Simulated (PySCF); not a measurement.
Gas-phase reaction: 2 (CH3)3SiOH ⇌ (CH3)3SiH + (CH3)2SiH2 + HCOOH

Energies from PySCF, thermal terms from the rigid-rotor harmonic-oscillator model, ideal gas at 1 bar. † marks an energy on the PBE0/def2-TZVP geometry and frequencies; other levels use their own. 6-31G* has spherical d functions here. All species are closed-shell singlets. B3LYP is the form with VWN-RPA correlation.

| level | ΔH°(298 K), kJ |
|---|---|
| B3LYP/6-31G* | ___ |
| M06-2X/def2-TZVP† | 358 |
| PBE/def2-SVP | 257 |
| PBE/def2-TZVP† | ___ |
| r2SCAN/def2-TZVP† | ___ |
| ωB97M-V/def2-TZVP† | 345 |

### Question
Fill in the missing entries.

### Answer

- B3LYP/6-31G*, ΔH°(298 K), kJ: 267
- PBE/def2-TZVP†, ΔH°(298 K), kJ: 301
- r2SCAN/def2-TZVP†, ΔH°(298 K), kJ: 337
